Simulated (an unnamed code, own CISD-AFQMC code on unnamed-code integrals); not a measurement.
Si2, SMILES `[Si]=[Si]` (lower triplet) (charge 0, multiplicity 3). The linear singlet lies higher and needs more than one determinant, so no gap is given.

Cartesian coordinates (Å):
SMILES: [Si]=[Si]
```xyz
2

Si     1.1342     0.0000     0.0000
Si    -1.1342     0.0000     0.0000
```
Charge 0, spin multiplicity 3.

Frozen-core correlation energies in cc-pVTZ at a geometry from B3LYP-D3(BJ)/def2-TZVP, on an HF energy of -577.77766 Ha (<S^2> = 2.02). Wave-function levels are from the unnamed code, the walk from an own CISD-AFQMC code on the unnamed code integrals (time step 0.005/Ha, trial state from CCSD amplitudes, largest double 0.09).

```tsv
level	correlation energy (mHa)
MP2	-157.8
CCSD	-189.0
CCSD(T)	-200.3
CCSDT(Q)	-203.1
```

**Question.** What correlation energy does phaseless AFQMC give, and where does it lie among these levels?

**Answer.** -201.1 ± 0.3 mHa (one standard error). AFQMC minus each level: MP2 -43.3 mHa, CCSD -12.0 mHa, CCSD(T) -0.7 mHa, CCSDT(Q) +2.1 mHa.
